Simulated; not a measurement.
# Bethe-Salpeter calculation for AlH3 (R-3c)

How strongly are electron and hole bound in AlH3 (R-3c), and what does that do to ε₂?

Program: an electronic-structure code. Level of theory: G0W0 and the Bethe-Salpeter equation on r2SCAN, plane waves, PAW. Results are calculated unless marked as measured.

### 1. The structure

Symmetry: R-3c, No. 167, trigonal system. The conventional cell has a = 4.449 Å, b = 4.449 Å, c = 11.804 Å, α = 90.00°, β = 90.00°, γ = 120.00°. Al has 6 H at 1.72 Å nearest. Nearest to H lie 2 Al at 1.72 Å. Farther neighbours are not listed.

The cell and positions come from the Crystallography Open Database and are kept as given unless a step says otherwise. The default PAW set here is soft_2. Its files were made with PBE.

### 2. G0W0 for the gap opening

Now the one-shot GW correction: screening in the RPA, then the self-energy of the levels asked for.

This step: G0W0 on r2SCAN, plane waves, PAW.

Input file input.yaml:

```yaml
crystal:
  lattice:
    - [2.22465, 1.2844022764, 3.9345666667]
    - [-2.22465, 1.2844022764, 3.9345666667]
    - [0.0, -2.5688045527, 3.9345666667]
  atoms:
    - { symbol: Al, position: [0.0, 0.0, 0.0] }
    - { symbol: Al, position: [0.5, 0.5, 0.5] }
    - { symbol: H, position: [0.878, 0.622, 0.25] }
    - { symbol: H, position: [0.25, 0.878, 0.622] }
    - { symbol: H, position: [0.622, 0.25, 0.878] }
    - { symbol: H, position: [0.122, 0.378, 0.75] }
    - { symbol: H, position: [0.75, 0.122, 0.378] }
    - { symbol: H, position: [0.378, 0.75, 0.122] }
kpoints:
  mp_grid: { grid: [4, 4, 4] }
hamiltonian:
  xc: r2scan
scf:
  occupations: { method: fixed }
gw:
  n_empty_bands: 605
  ecut_chi: 250.0
  qp_bands: [v2, c2]
  qp_kpoints: band_edges
  screening: { model: contour_deformation }
```

On the command line:

```console
$ dft run input.yaml --threads 3 --pin off --max-ram 64512MiB --backend cuda --events-out ev --progress --plain --runs-dir out --devices 1 --max-vram 24GiB  # rebuilt from the run's record
```

Numbers of over 12 decimals in the logs are rounded to 6 here.

What it wrote:

```text
GPUs: using 1 of 1 available (devices: 1).
Engine: dft, x86_64-unknown-linux-gnu
Pseudopotentials: kind: paw
Pseudopotential: Al, paw, valence charge 3, recommended cutoff 500 eV (meta_gga), Al.paw
Pseudopotential: H, paw, valence charge 1, recommended cutoff 500 eV (meta_gga), H.paw
Functional definition: r2SCAN
  parameter k0 = 0.174
  parameter k1 = 0.065
  parameter a1 = 4.9479
  exchange = r2scan_x(k0 = k0, k1 = k1, a1 = a1)
  correlation = r2scan_c
device memory: the entry about to start is reckoned to put 0.8 GiB on a device that reports 63.9 GiB free (of which the cap on the GPU budget leaves the run 24.0 GiB)
GPU FFT provider: cuFFT
GPU libraries: cuBLAS 13.8.2, cuFFT 12.4.0, cuSOLVER 12.3.4
Crystal: 8 atoms, lattice volume = 67.454 Å³
Basis set: ecut = 500 eV, 1701 PW (Γ), exchange–correlation on 144×144×144 points (64 copies of the dense FFT grid, shifted against one another)
Bands: 14, of which v1, the nominal top of the filled ones, is band 6 counted from 1 (5 counted from 0)
Symmetry: 12 space group operations
Space group: R-3c (ITA 167), of the structure as read, at distance tolerance 4.1e-5 Å
k-points: 13 of 64
Non-local potential: Al, projectors of the file, l = 0: 2, l = 1: 2, l = 2: 1
Non-local potential: H, projectors of the file, l = 0: 2, l = 1: 1
PAW form: soft (Blöchl's): semilocal exchange-correlation on the pseudo side does not see the compensation charge
PAW frozen core: Al, regenerated for the run's functional (the file was generated under x = pbe(κ = 0.804, μ = 0.219515), c = pbe(β = 0.066725))
PAW one-centre angular grid: Al, 302 points (default); XC on 160 Gauss nodes
[...]
gw.qp_kpoints: band_edges: 11 of 13 stored k-points solved, in 1 pass; an edge of the gap read off the rows below is read off those points alone
    valence top: of the k-points left out ik 7 came nearest to being solved in a further pass, in band 6 (counted from 1, as in the quasiparticle table): it holds the edge there only if its correction is more favourable than any solved in that band by at least 0.503 eV; those differ by 0.047 eV
    conduction bottom: of the k-points left out ik 7 came nearest to being solved in a further pass, in band 7 (counted from 1, as in the quasiparticle table): it holds the edge there only if its correction is more favourable than any solved in that band by at least 1.292 eV; those differ by 0.262 eV
    ik  band        ε_KS         Σx   Σc(E_QP)       V_xc       Z   E_QP_lin       E_QP  E_QP is
     0     5      0.6783   -15.8667     1.9755   -12.5638  0.7879    -0.6688    -0.6491  root
     0     6      0.6783   -15.8667     1.9755   -12.5638  0.7879    -0.6688    -0.6491  root
     0     7      3.7250    -7.8247    -3.5159   -11.9249  0.8176     4.3118     4.3093  root
     0     8      7.3563    -3.5424    -3.9551    -7.8542  0.8250     7.7143     7.7131  root
     1     5      0.0303   -15.9421     2.1368   -12.4734  0.7830    -1.3231    -1.3014  root
     1     6      0.2687   -16.0051     2.0671   -12.6097  0.7851    -1.0802    -1.0594  root
     1     7      4.7355    -7.1879    -3.6474   -11.3886  0.8166     5.2912     5.2887  root
     1     8      6.5135    -5.5211    -3.9072    -9.9362  0.8170     7.0239     7.0215  root
[...]
12     5     -0.4932   -16.2520     2.2976   -12.6168  0.7783    -1.8544    -1.8307  root
    12     6     -0.4932   -16.2520     2.2976   -12.6168  0.7783    -1.8544    -1.8307  root
    12     7      6.3367    -5.7619    -3.9103   -10.1770  0.8177     6.8438     6.8415  root
    12     8      6.3367    -5.7619    -3.9103   -10.1770  0.8177     6.8438     6.8415  root
[key lines of the parts left out:]
SCF converged after 6 iterations
Free energy (F): -1177.041654 eV
Fermi energy:    0.759845 eV
```

Run time: 17 s. Hardware: 1 × NVIDIA H100 80GB HBM3 (shared by 3 runs) with 3 threads of AMD EPYC 7R13 (Zen 3), shared host; peak memory 2.2 GiB.

This step gave:

* bands summed: 611
* RPA ε∞ on this mesh (eigenvalues): 3.648, 3.648, 3.800
* plane waves in the screening matrix: 587
* q-points in the mesh: 64
* G0W0 gap on the mesh: 4.848 eV
* k of the valence top: 0, -0.5, -0.5
* k of the conduction bottom: 0, 0, 0
* starting gap on the mesh: 2.965 eV
* Z at the valence top: 0.7908
* Z at the conduction bottom: 0.8176
* least direct G0W0 gap on the computed points: 4.958 eV

The gap on the mesh goes from 2.97 eV to 4.85 eV, a correction of +1.88 eV. Between the two edge states, bare exchange in place of the xc potential would open the gap by 7.24 eV, and correlation takes back 5.37 eV.

The least gap on the mesh changes by +1.882 eV; this is taken as a rigid shift (scissors) of the empty bands in the next step.

### 3. Excitons and spectrum

Light makes an electron and a hole together. The Bethe-Salpeter equation adds their screened attraction and their exchange, in a window of bands around the gap. The screening is rebuilt for this mesh, statically, with 109 empty bands and 150 eV, which need not match the G0W0 run that gave the shift.

This step: Bethe-Salpeter equation with static RPA screening on r2SCAN, plane waves, PAW.

input.yaml, the sections that differ from step 2:

```yaml
kpoints:
  mp_grid: { grid: [6, 6, 6] }
gw:
  n_empty_bands: 109
  ecut_chi: 150
  qp_bands: [v1, c1]
  qp_kpoints: []
  bse:
    transition_bands: [v5, c6]
    qp_source: scissors
    spin: both
    broadening: 0.15
    e_max: 11
    de: 0.1
    n_excitons: 12
    scissors: 1.882
# crystal, hamiltonian, scf: as in step 2
```

What it wrote:

```text
GPUs: using 1 of 1 available (devices: 1).
[...]
GPU FFT provider: cuFFT
GPU libraries: cuBLAS 13.8.2, cuFFT 12.4.0, cuSOLVER 12.3.4
Crystal: 8 atoms, lattice volume = 67.454 Å³
Basis set: ecut = 500 eV, 1701 PW (Γ), exchange–correlation on 144×144×144 points (64 copies of the dense FFT grid, shifted against one another)
Bands: 14, of which v1, the nominal top of the filled ones, is band 6 counted from 1 (5 counted from 0)
[... 1 set-up line left out ...]
[...]
k-points: 32 of 216
[...]
GPU buffer pool allocated for 46656 grid points (all kernels)
[...]
SCF iter   1: F=—  HF=-1177.012515 eV  |F-HF|=—  |Δ(HF+E_count)|=         —  Δρ=4.12e-3  dr2=1.15e-2  dr2_τ=3.12e-2  ethr=1.77e-3  ⟨swp⟩=4.3  Hψ=2353  notcnv=0  defer=165
[...]
SCF iter   6: F=-1177.042497 eV  HF=-1177.042497 eV  |F-HF|=1.10e-7  |Δ(HF+E_count)|=   3.66e-7  Δρ=1.42e-5  dr2=9.76e-8  dr2_τ=1.68e-9  ethr=8.33e-10  ⟨swp⟩=5.9  Hψ=2865  notcnv=0
SCF 1 converged in 6 iterations: F = -1177.042497 eV  dr2 = 9.76e-8
[...]
NSCF: frozen V_eff on 32 k-points, pencils in batches of 32, up to order 56
[...]
G₀W₀ screening: q 1/32
[... further progress lines ...]
BSE kernel: spin channel 1/2
BSE solve: spin channel 1/2
BSE kernel: spin channel 2/2
BSE solve: spin channel 2/2
[...]
NSCF: frozen V_eff on 1 k-points
[...]
SCF converged after 6 iterations
Free energy (F): -1177.042497 eV
[...]
Internal energy: -1177.042497 eV  (E = F + TS)
E sigma→0 (E₀):  -1177.042497 eV
Fermi energy:    0.763280 eV
[...]
--- Band table (eV; the first three rows and the last of 32) ---
  k-point 0: bands = [... 2 lower, -1.0295, -1.0295, 0.6782, 0.6782, 3.7251, 7.3562, 7.4027, 7.4027, ... 4 higher]
  k-point 1: bands = [... 2 lower, -1.4913, -1.0800, 0.3478, 0.4991, 4.3289, 6.9752, 7.2024, 7.7271, ... 4 higher]
  k-point 2: bands = [... 2 lower, -1.2523, -1.0939, -0.2880, -0.0293, 5.0044, 6.0606, 7.8544, 8.3669, ... 4 higher]
  k-point 31: bands = [... 2 lower, -0.4933, -0.4933, -0.4933, -0.4933, 6.3367, 6.3367, 9.8990, 9.8990, ... 4 higher]
--- G₀W₀: static screening alone, 216 q-points, 109 empty bands' worth ---
[...]
no quasiparticle row is asked (gw.qp_kpoints: []): no self-energy is formed
--- BSE, the full Hamiltonian: transition bands 2..12 (1-based), QP source scissors Δ = 1.8820 eV, η = 0.1500 eV ---
  direct gap over the transition bands E_g = 4.9289 eV
  independent-particle ε₂ (isotropic): the first peak in photon energy that reaches 0.5 of the largest value on the photon grid stands at 8.2000 eV
  singlet: D = 6596 transitions (at most N_k N_v N_c = 216·6·7), matrices of 58.02 MB by symmetry, their asymmetry as assembled 3.73e-14
    solver: dense (6596 poles)
    ε₂ (isotropic): the first peak in photon energy that reaches 0.5 of the largest value on the photon grid stands at 6.8000 eV
    lowest excitons Ω (binding E_g − Ω): Ω1 = 4.4978 eV (0.4311 eV) Ω2 = 4.4978 eV (0.4311 eV) Ω3 = 5.1561 eV (-0.2272 eV)
  triplet (exchange-off; dark — its exciton energies are the physical product): D = 6596 transitions (at most N_k N_v N_c = 216·6·7), matrices of 58.02 MB by symmetry, their asymmetry as assembled 3.73e-14
    solver: dense (6596 poles)
[...]
```

The job ended after 17 s (1 × NVIDIA H100 80GB HBM3 (shared by 3 runs) with 3 threads; peak memory 1.7 GiB; 39 s of CPU time).

bse_excitons.tsv:

```text
# bse excitons: channel = singlet, n_excitons = 12 (ranked ascending in energy_ev)
# transition_bands = [2, 12] (1-based inclusive; [v5, c6]), kernel dimension D = 6596 (at most N_k N_v N_c = 216 x 6 x 7), memory of the matrices that symmetry leaves = 58016224 bytes
# qp_source = scissors, shift_ev = 1.882000
# broadening_ev = 0.150000
# hamiltonian = full (excitation and de-excitation coupled)
# exchange_cutoff = 531.441 eV
# solver = dense
# direct_gap_ev = 4.928911
# matrix_asymmetry = 3.725212e-14
# rank	energy_ev	weight_ang2	binding_ev
1	4.497774	0.000000e0	0.431137
2	4.497774	0.000000e0	0.431137
3	5.156072	0.000000e0	-0.227161
4	5.156072	0.000000e0	-0.227161
5	5.294484	0.000000e0	-0.365573
6	5.296146	2.725870e-3	-0.367235
7	5.296146	2.725870e-3	-0.367235
8	5.357992	0.000000e0	-0.429081
9	5.387491	3.701549e-2	-0.458580
10	5.435349	0.000000e0	-0.506438
11	5.435349	0.000000e0	-0.506438
12	5.483302	9.600257e-3	-0.554391
```

Numbers from this step:

```yaml
rpa_eps_infinity_on_this_mesh_eigenvalues: 3.638, 3.638, 3.775
lowest_singlet_exciton: 4.498 eV
binding_of_the_lowest_state_below_the_direct_gap: 0.4311 eV
direct_gap_of_the_transition_levels: 4.929 eV
transitions_in_the_window: 6596
lowest_triplet_exciton: 4.472 eV
triplet_binding: 0.4566 eV
```

The binding is 0.95 times the screened Coulomb term of one mesh cell (0.45 eV), so it is not shown settled.

The lowest singlet stands at 4.498 eV, 0.431 eV under the least direct gap on its mesh.

The ε₂ has structure finer than the step of the table below, so its rows give means over 0.5 eV, whole bins alone (the curve runs from 0 to 11 eV). Peaks (eV: height): BSE xx=yy 7.30: 25.0; BSE zz 6.80: 24.8; no interaction, no local fields xx=yy 8.90: 11.5; no interaction, no local fields zz 8.20: 11.1, 9.60: 7.61.

Lorentzian half-width 0.15 eV; transition window only. Limits: finite bands, cutoff and mesh; exciton not shown settled in the k mesh. The ε₂ by photon energy; means over each step:

| photon energy (eV) | BSE xx=yy | BSE zz | no interaction, no local fields xx=yy | no interaction, no local fields zz |
| --- | --- | --- | --- | --- |
| 0.5 | 0.00698 | 0.00786 | 0.00390 | 0.00421 |
| 1.0 | 0.0143 | 0.0162 | 0.00795 | 0.00859 |
| 1.5 | 0.0225 | 0.0255 | 0.0123 | 0.0133 |
| 2.0 | 0.0322 | 0.0366 | 0.0172 | 0.0186 |
| 2.5 | 0.0440 | 0.0504 | 0.0228 | 0.0248 |
| 3.0 | 0.0595 | 0.0686 | 0.0295 | 0.0322 |
| 3.5 | 0.0807 | 0.0941 | 0.0379 | 0.0416 |
| 4.0 | 0.112 | 0.132 | 0.0488 | 0.0538 |
| 4.5 | 0.162 | 0.195 | 0.0635 | 0.0707 |
| 5.0 | 0.252 | 0.314 | 0.0848 | 0.0953 |
| 5.5 | 0.465 | 0.583 | 0.119 | 0.135 |
| 6.0 | 1.50 | 1.47 | 0.184 | 0.206 |
| 6.5 | 4.25 | 9.48 | 0.429 | 0.371 |
| 7.0 | 13.4 | 20.9 | 0.816 | 1.01 |
| 7.5 | 16.5 | 8.31 | 2.10 | 4.12 |
| 8.0 | 7.41 | 4.97 | 6.26 | 9.32 |
| 8.5 | 4.76 | 4.12 | 8.95 | 8.66 |
| 9.0 | 4.02 | 4.89 | 9.43 | 6.77 |
| 9.5 | 3.77 | 3.16 | 6.66 | 6.85 |
| 10.0 | 2.37 | 2.19 | 6.79 | 6.68 |
| 10.5 | 1.51 | 1.85 | 6.80 | 5.16 |

### 4. Results

| Item | Value |
| --- | --- |
| direct gap of the transition levels | 4.929 eV |
| lowest singlet exciton | 4.498 eV (not shown settled in the k mesh) |
| binding of the lowest state below the direct gap | 0.431 eV (not shown settled in the k mesh) |
| lowest triplet exciton | 4.472 eV (not shown settled in the k mesh) |
| BSE settings | 6×6×6 mesh, bands v5 to c6, scissors 1.882 eV, screening to 150 eV, broadening 0.15 eV |
| known limits | not at the basis limit |

In words: The lowest singlet lies at 4.498 eV, 0.431 eV below the direct gap of 4.929 eV; all 12 listed states are dark or nearly so. The lowest triplet lies 25 meV below the lowest singlet, which need not be its partner. Averaged over the axes and within the window, the tallest peak of ε₂ lies at 8.9 eV without the electron-hole interaction and at 7.3 eV with it (not always the same feature), and its height goes from 10 to 20; the share of the area under ε₂ that lies below the direct gap goes from 1 % (broadening alone) to 1 %. One cell of this mesh carries a screened Coulomb term of about 0.45 eV (Madelung constant of a cube times e² over ε∞ and the supercell's size, a rough estimate for this lattice), and the binding is 0.95 times that, so much of it may be the mesh's own, and it is not shown settled. A rigid shift treats all transitions alike. In the G0W0 table the openings from the upper filled bands to the empty bands at the same k run from +1.61 to +1.91 eV (median +1.83), where the shift is +1.88 eV, so peaks stand off by such differences. Screening is static and electronic alone, with no phonons, and the spectrum holds only transitions inside the band window.

[Paths, hosts, dates, memory and timing lines, banners, echoed tables and standing remarks are left out of the program output.]

[Logs are printed without paths, hosts, clocks, repeated set-up lines and the standing remarks that a program may print on its own settings, such as how far it seeks lower states.]

[Runs of the session that timed out or met a known fault of the program may be left out.]

[Cells called generated may have been cut or substituted from an entry of the Crystallography Open Database or the Materials Project.]

[Hosts, paths, dates, database ids (printed as entryN), source tags and the programs' standing remarks are cut or masked in the printed files.]
